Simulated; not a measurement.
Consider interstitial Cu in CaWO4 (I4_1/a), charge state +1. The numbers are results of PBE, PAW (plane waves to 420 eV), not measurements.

Cell of 96 host sites held at the relaxed PBE lattice; the Γ point alone; Fermi-Dirac width 0.01 eV, spin-restricted; finite-size errors left in. Energies are static. Spin-orbit coupling is left out. The charge state is imposed; whether it is stable for some Fermi level was not computed. Sites that were not tried may lie lower.

One image of a converged migration path:

```yaml
crystal:
  lattice:
    - [10.60782, 0.00000, 0.00000]
    - [0.00000, 10.60782, 0.00000]
    - [0.00000, 0.00000, 11.52073]
  atoms:
    - { symbol: Ca, position: [0.25238, 0.99424, 0.25032] }
    - { symbol: Ca, position: [0.25585, 0.49982, 0.24887] }
    - { symbol: Ca, position: [0.74362, 0.99246, 0.24749] }
    - { symbol: Ca, position: [0.74745, 0.49295, 0.24612] }
    - { symbol: Ca, position: [0.25550, 0.25185, 0.99571] }
    - { symbol: Ca, position: [0.24784, 0.75016, 0.00374] }
    - { symbol: Ca, position: [0.74396, 0.24688, 0.99451] }
    - { symbol: Ca, position: [0.74572, 0.74607, 0.00230] }
    - { symbol: W, position: [0.00438, 0.22238, 0.21510] }
    - { symbol: W, position: [0.99834, 0.74199, 0.25223] }
    - { symbol: W, position: [0.50153, 0.24642, 0.24695] }
    - { symbol: W, position: [0.49860, 0.74730, 0.25428] }
    - { symbol: W, position: [0.98826, 0.00014, 0.00310] }
    - { symbol: W, position: [0.00080, 0.49864, 0.99954] }
    - { symbol: W, position: [0.49452, 0.99761, 0.99794] }
    - { symbol: W, position: [0.50045, 0.50091, 0.99583] }
    - { symbol: O, position: [0.19833, 0.37512, 0.42229] }
    - { symbol: O, position: [0.17611, 0.87216, 0.41800] }
    - { symbol: O, position: [0.68007, 0.36508, 0.41322] }
    - { symbol: O, position: [0.67192, 0.86862, 0.41339] }
    - { symbol: O, position: [0.37610, 0.17450, 0.16462] }
    - { symbol: O, position: [0.37662, 0.67467, 0.16901] }
    - { symbol: O, position: [0.87431, 0.14815, 0.13667] }
    - { symbol: O, position: [0.87699, 0.66548, 0.16853] }
    - { symbol: O, position: [0.32699, 0.12795, 0.41766] }
    - { symbol: O, position: [0.32550, 0.63074, 0.41912] }
    - { symbol: O, position: [0.82048, 0.11945, 0.41469] }
    - { symbol: O, position: [0.81904, 0.62299, 0.42165] }
    - { symbol: O, position: [0.12616, 0.32018, 0.15374] }
    - { symbol: O, position: [0.11887, 0.82056, 0.16902] }
    - { symbol: O, position: [0.62409, 0.31847, 0.16137] }
    - { symbol: O, position: [0.61753, 0.82090, 0.16640] }
    - { symbol: O, position: [0.07036, 0.11595, 0.32161] }
    - { symbol: O, position: [0.07170, 0.62344, 0.34238] }
    - { symbol: O, position: [0.57337, 0.12477, 0.33352] }
    - { symbol: O, position: [0.57419, 0.62542, 0.33791] }
    - { symbol: O, position: [0.10767, 0.08141, 0.09147] }
    - { symbol: O, position: [0.11924, 0.57191, 0.08989] }
    - { symbol: O, position: [0.61385, 0.07045, 0.08535] }
    - { symbol: O, position: [0.61864, 0.57192, 0.08625] }
    - { symbol: O, position: [0.43276, 0.37024, 0.33263] }
    - { symbol: O, position: [0.42391, 0.87010, 0.33804] }
    - { symbol: O, position: [0.90864, 0.33737, 0.29539] }
    - { symbol: O, position: [0.92218, 0.86253, 0.33637] }
    - { symbol: O, position: [0.38268, 0.42485, 0.08305] }
    - { symbol: O, position: [0.37211, 0.92472, 0.08329] }
    - { symbol: O, position: [0.87921, 0.41652, 0.07720] }
    - { symbol: O, position: [0.87074, 0.91126, 0.08058] }
    - { symbol: Ca, position: [0.00221, 0.25147, 0.74889] }
    - { symbol: Ca, position: [0.00035, 0.75862, 0.76084] }
    - { symbol: Ca, position: [0.50396, 0.24985, 0.75158] }
    - { symbol: Ca, position: [0.49838, 0.75286, 0.75244] }
    - { symbol: Ca, position: [0.99836, 0.99477, 0.49897] }
    - { symbol: Ca, position: [0.99538, 0.54276, 0.52786] }
    - { symbol: Ca, position: [0.50380, 0.00069, 0.50003] }
    - { symbol: Ca, position: [0.50303, 0.49989, 0.50163] }
    - { symbol: W, position: [0.24928, 0.00602, 0.75062] }
    - { symbol: W, position: [0.25109, 0.50551, 0.75557] }
    - { symbol: W, position: [0.75153, 0.00190, 0.74834] }
    - { symbol: W, position: [0.74657, 0.50091, 0.75893] }
    - { symbol: W, position: [0.26284, 0.24685, 0.51010] }
    - { symbol: W, position: [0.25468, 0.75444, 0.50368] }
    - { symbol: W, position: [0.75587, 0.24645, 0.49846] }
    - { symbol: W, position: [0.74614, 0.74973, 0.50151] }
    - { symbol: O, position: [0.42403, 0.12126, 0.91189] }
    - { symbol: O, position: [0.42081, 0.62401, 0.91653] }
    - { symbol: O, position: [0.92006, 0.11320, 0.90559] }
    - { symbol: O, position: [0.92286, 0.62135, 0.91851] }
    - { symbol: O, position: [0.13310, 0.43094, 0.66651] }
    - { symbol: O, position: [0.12557, 0.93191, 0.66917] }
    - { symbol: O, position: [0.63524, 0.42788, 0.66347] }
    - { symbol: O, position: [0.63088, 0.92760, 0.66282] }
    - { symbol: O, position: [0.07752, 0.38283, 0.90968] }
    - { symbol: O, position: [0.07408, 0.88440, 0.92202] }
    - { symbol: O, position: [0.57733, 0.38001, 0.91005] }
    - { symbol: O, position: [0.57184, 0.87641, 0.91533] }
    - { symbol: O, position: [0.36692, 0.08184, 0.66030] }
    - { symbol: O, position: [0.37085, 0.57863, 0.66791] }
    - { symbol: O, position: [0.87099, 0.07849, 0.66124] }
    - { symbol: O, position: [0.86718, 0.58268, 0.67937] }
    - { symbol: O, position: [0.32830, 0.38312, 0.83747] }
    - { symbol: O, position: [0.32333, 0.88425, 0.83527] }
    - { symbol: O, position: [0.82542, 0.37404, 0.83278] }
    - { symbol: O, position: [0.82288, 0.87772, 0.83228] }
    - { symbol: O, position: [0.38539, 0.32436, 0.59047] }
    - { symbol: O, position: [0.37515, 0.83122, 0.58714] }
    - { symbol: O, position: [0.89076, 0.32814, 0.56571] }
    - { symbol: O, position: [0.87162, 0.82183, 0.58381] }
    - { symbol: O, position: [0.17520, 0.12712, 0.83592] }
    - { symbol: O, position: [0.17342, 0.62606, 0.84001] }
    - { symbol: O, position: [0.67276, 0.11947, 0.83441] }
    - { symbol: O, position: [0.66621, 0.61818, 0.84502] }
    - { symbol: O, position: [0.13124, 0.17685, 0.58613] }
    - { symbol: O, position: [0.13411, 0.68701, 0.59543] }
    - { symbol: O, position: [0.63481, 0.17907, 0.58825] }
    - { symbol: O, position: [0.62580, 0.67815, 0.58922] }
    - { symbol: Cu, position: [0.02735, 0.32935, 0.41665] }
```
Cell charge +1.

### Question
Which atoms (counted from 1) feel the largest forces?

### Answer

```
atom  element     Fx     Fy  Fz (eV/Å)
----  -------  -----  -----  ---------
97         Cu  -0.19  -0.44       0.44
87          O   0.09  -0.01      -0.09
54         Ca   0.04   0.06      -0.09
```
